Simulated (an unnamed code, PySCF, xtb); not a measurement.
Protons, H atoms and electrons added to or taken from C=[SiH2]. All species are isolated molecules in the gas phase. Strings in code marks are SMILES.

Quantity: gas-phase deprotonation enthalpy at 298 K, in kcal/mol. The restricted reference of `C=[SiH2]`, `[CH-]=[SiH2]` and `C=[SiH-]` is unstable towards unrestricted orbitals. Enthalpy corrections at 298 K come from GFN2-xTB frequencies (xtb). Levels without diffuse functions put anions too high.

Level 1: frozen-core MP2/aug-cc-pVTZ // PBE0-D4/def2-TZVPD (unnamed code)
Level 2: PBE/6-31G* // PBE0-D4/def2-TZVPD (PySCF)
Level 3: HF/6-31G* // PBE0-D4/def2-TZVPD (PySCF)
Level 4: HF/STO-3G // PBE0-D4/def2-TZVPD (PySCF)

```
species                                                            level 2  level 3  level 4
-----------------------------------------------------------------  -------  -------  -------
proton removed from C1: `[CH-]=[SiH2]` (not the most acidic site)    396.8    406.7    530.2
proton removed from Si2: `C=[SiH-]`                                  361.4    366.5    476.4
```

Question: What does level 1 give for each?

Answer: 
- proton removed from C1: `[CH-]=[SiH2]` (not the most acidic site): 388.2
- proton removed from Si2: `C=[SiH-]`: 355.0
